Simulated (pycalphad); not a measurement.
All values are pycalphad results on the COST 507 light-alloy database (1999) (1 atm), not direct measurements. These are 1990s assessments: newer ones move some temperatures and phases.

Molar enthalpy of Sn-0.19Al (at.%) in equilibrium (SER reference):

| T (K) | H (kJ/mol) | phases |
|---|---|---|
| 650 | 17.23 | liquid |
| 630 | 16.66 | liquid |
| 610 | 16.09 | liquid |
| 590 | 15.51 | liquid |
| 570 | 14.93 | liquid |
| 550 | 14.35 | liquid |
| 530 | 13.77 | liquid |
| 520 | 13.47 | liquid |
| 510 | 13.18 | liquid |
| 500 | 5.86 | bct (Sn) |
| 490 | 5.55 | bct (Sn) |
| 470 | 4.95 | bct (Sn) |
| 450 | 4.35 | bct (Sn) |
| 430 | 3.76 | bct (Sn) |
| 410 | 3.17 | bct (Sn) |
| 390 | 2.60 | bct (Sn) + fcc |
| 370 | 2.01 | bct (Sn) + fcc |
| 350 | 1.44 | bct (Sn) + fcc |
| 330 | 0.88 | bct (Sn) + fcc |
| 310 | 0.33 | bct (Sn) + fcc |

Cooling from 510 K to 500 K, across the freezing range, releases 7.3 kJ/mol, or 61.7 J/g. The slope is 30 J/(mol K) in the liquid and 31 J/(mol K) just below the solidus, where it includes any heat of precipitation. Liquidus 505 K, solidus 505 K. Changes were sought between steps of 10 K, so a narrower field can be missed.
